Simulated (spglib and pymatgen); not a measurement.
## V$_{2}$Ga$_{5}$: a form to analyse

Space group P4/mbm (No. 127); a = b = 8.905 Å, c = 2.657 Å, α = β = γ = 90.00°

```
atom  site  symmetry       x       y       z
----  ----  --------  ------  ------  ------
V       4h      m.2m  0.1795  0.3205  0.5000
Ga      8i       m..  0.2069  0.0616  0.0000
Ga      2d      m.mm  0.0000  0.5000  0.0000
```

List the spots of the zero-order Laue zone for the beam along [001].

one of each Friedel pair, out to 0.36 1/Å (kinematic intensities, thin crystal, no double diffraction; above 0.5 % of the strongest):

```json
[
 {"hkl": "110", "g (1/Å)": "0.159", "d (Å)": "6.296", "I (%)": "3.3"},
 {"hkl": "1 -1 0", "g (1/Å)": "0.159", "d (Å)": "6.296", "I (%)": "3.3"},
 {"hkl": "200", "g (1/Å)": "0.225", "d (Å)": "4.452", "I (%)": "5.9"},
 {"hkl": "020", "g (1/Å)": "0.225", "d (Å)": "4.452", "I (%)": "5.9"},
 {"hkl": "210", "g (1/Å)": "0.251", "d (Å)": "3.982", "I (%)": "3.5"},
 {"hkl": "2 -1 0", "g (1/Å)": "0.251", "d (Å)": "3.982", "I (%)": "3.5"},
 {"hkl": "120", "g (1/Å)": "0.251", "d (Å)": "3.982", "I (%)": "3.5"},
 {"hkl": "1 -2 0", "g (1/Å)": "0.251", "d (Å)": "3.982", "I (%)": "3.5"},
 {"hkl": "220", "g (1/Å)": "0.318", "d (Å)": "3.148", "I (%)": "3.9"},
 {"hkl": "2 -2 0", "g (1/Å)": "0.318", "d (Å)": "3.148", "I (%)": "3.9"},
 {"hkl": "310", "g (1/Å)": "0.355", "d (Å)": "2.816", "I (%)": "14"},
 {"hkl": "3 -1 0", "g (1/Å)": "0.355", "d (Å)": "2.816", "I (%)": "14"},
 {"hkl": "130", "g (1/Å)": "0.355", "d (Å)": "2.816", "I (%)": "14"},
 {"hkl": "1 -3 0", "g (1/Å)": "0.355", "d (Å)": "2.816", "I (%)": "14"}
]
```

The structure is the DFT-relaxed one (GGA, GGA+U or r2SCAN) of Materials Project entry mp-20405. (spglib and pymatgen; tolerance 0.01 Å.)
